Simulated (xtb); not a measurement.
difluoro(methoxymethyl)borane (C2H5BF2O), SMILES COCB(F)F. All values are semi-empirical tight-binding results from xtb (GFN2-xTB unless named), good for trends rather than for accurate numbers. Geometry: GFN2-xTB. Other conformers were not sampled.

```json
{
 "point_group_as_xtb_finds_it": "Cs",
 "orbital_gap": "4.75 eV",
 "dipole_moment": "3.06 D",
 "zero_point_energy": "47.9 kcal/mol",
 "G − E(el) at 298.15 K (modified RRHO)": "28.0 kcal/mol",
 "static polarisability (D4 model)": "47.8 bohr³",
 "solvation energy, GFN2-xTB/ALPB(water)": "-2.2 kcal/mol",
 "solvation energy, GFN2-xTB/ALPB(benzene)": "-4.4 kcal/mol"
}
```

Question: Give the IR lines (harmonic; lines under 4 % of the strongest left out, lines within 3 cm⁻¹ merged). (The exact figures need the calculation; the answer reports its results.)

Answer: ν (cm⁻¹): 401 (w), 504 (w), 824 (m), 990 (w), 1111 (m), 1156 (w), 1187 (w), 1238 (s), 1325 (m), 1330 (vs), 2796 (w), 2842 (w), 2898 (w), 2920 (w) (against the strongest line: vs over 80 %, s over 45 %, m over 15 %, w over 4 %, vw less)
